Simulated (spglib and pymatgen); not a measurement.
The cell below is in an arbitrary setting: basis, origin, orientation and order of atoms are not standard.

```cif
data_Ir4Si4Ti4
_chemical_formula_sum 'Ir4 Si4 Ti4'
_space_group_name_H-M_alt 'P 1'
_space_group_IT_number 1
_cell_length_a 7.20685
_cell_length_b 8.17380
_cell_length_c 9.54682
_cell_angle_alpha 48.272
_cell_angle_beta 40.984
_cell_angle_gamma 28.152
loop_
_space_group_symop_operation_xyz
  'x, y, z'
loop_
_atom_site_label
_atom_site_type_symbol
_atom_site_fract_x
_atom_site_fract_y
_atom_site_fract_z
_atom_site_occupancy
Ir1 Ir 0.11352 0.94022 0.04340 1
Ir2 Ir 0.80180 0.44022 0.73066 1
Ir3 Ir 0.92626 0.44022 0.23066 1
Ir4 Ir 0.98906 0.94022 0.54340 1
Si1 Si 0.31160 0.94022 0.15964 1
Si2 Si 0.55850 0.94022 0.65964 1
Si3 Si 0.60372 0.44022 0.61442 1
Si4 Si 0.35682 0.44022 0.11442 1
Ti1 Ti 0.05072 0.44022 0.86394 1
Ti2 Ti 0.86460 0.94022 0.91012 1
Ti3 Ti 0.50454 0.94022 0.41012 1
Ti4 Ti 0.41078 0.44022 0.36394 1
```

Q: Find the space group, the conventional cell and the occupied Wyckoff positions.

A: Orthorhombic, point group mmm, Pearson symbol oP12; the primitive cell holds 12 atoms. Sites, in one of the equivalent choices of origin:

Space group Pnma (No. 62); a = 6.261 Å, b = 3.856 Å, c = 7.207 Å, α = β = γ = 90.00°

```tsv
atom	site	symmetry	x	y	z
Ti	4c	.m.	0.0231	0.2500	0.1800
Si	4c	.m.	0.2274	0.7500	0.3766
Ir	4c	.m.	0.1564	0.2500	0.5622
```

Structure: Materials Project mp-1103248, relaxed with DFT. (spglib and pymatgen; tolerance 0.01 Å.)
